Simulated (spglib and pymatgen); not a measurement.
Space group P4/mbm (No. 127); a = b = 9.087 Å, c = 3.111 Å, α = β = γ = 90.00°

```json
[
 {"atom": "Ti", "site": "4g", "symmetry": "m.2m", "x": "0.1760", "y": "0.3240", "z": "0.0000"},
 {"atom": "Fe", "site": "2a", "symmetry": "4/m..", "x": "0.0000", "y": "0.0000", "z": "0.0000"},
 {"atom": "B", "site": "4g", "symmetry": "m.2m", "x": "0.3750", "y": "0.1250", "z": "0.0000"},
 {"atom": "Rh", "site": "8j", "symmetry": "m..", "x": "0.2138", "y": "0.0732", "z": "0.5000"},
 {"atom": "Rh", "site": "2c", "symmetry": "m.mm", "x": "0.0000", "y": "0.5000", "z": "0.5000"}
]
```

### Question
List the strongest reflections for Cu Kα radiation (λ = 1.54184 Å).

### Answer
Simulated powder pattern, Cu Kα, λ = 1.54184 Å (kinematic, ideal powder, no thermal factors, no anomalous dispersion; the 30 strongest lines at most, above 1 %, up to 2θ = 90°):

```
2θ (°)  d (Å)  I/Imax (%)          hkl
------  -----  ----------  -----------
19.54   4.544         3.9        (200)
21.87   4.064          13        (210)
28.70   3.111          47        (001)
31.12   2.874          14        (310)
35.62   2.520          32        (320)
36.37   2.470          49        (211)
39.67   2.272          12        (400)
40.36   2.235          27        (221)
40.95   2.204          68        (410)
42.19   2.142         9.6        (330)
42.84   2.111         100        (311)
44.59   2.032          41        (420)
46.37   1.958          45        (321)
49.70   1.835         7.9        (401)
50.77   1.798          21        (411)
51.83   1.764         3.8        (331)
53.90   1.701          12        (421)
59.43   1.555          21        (002)
64.90   1.437         9.1        (620)
68.96   1.362         8.1        (601)
69.37   1.355         7.8        (630)
71.25   1.324         7.9        (322)
72.46   1.304          12        (621)
73.32   1.291          13        (541)
73.72   1.285          14  (710)+(550)
74.70   1.271          21        (412)
76.74   1.242          11        (631)
77.25   1.235          15        (422)
80.94   1.188          30  (711)+(551)
88.79   1.102         6.4        (820)
```

The structure is the DFT-relaxed one (GGA, GGA+U or r2SCAN) of Materials Project entry mp-1189775. Worked out with spglib and pymatgen to 0.01 Å.
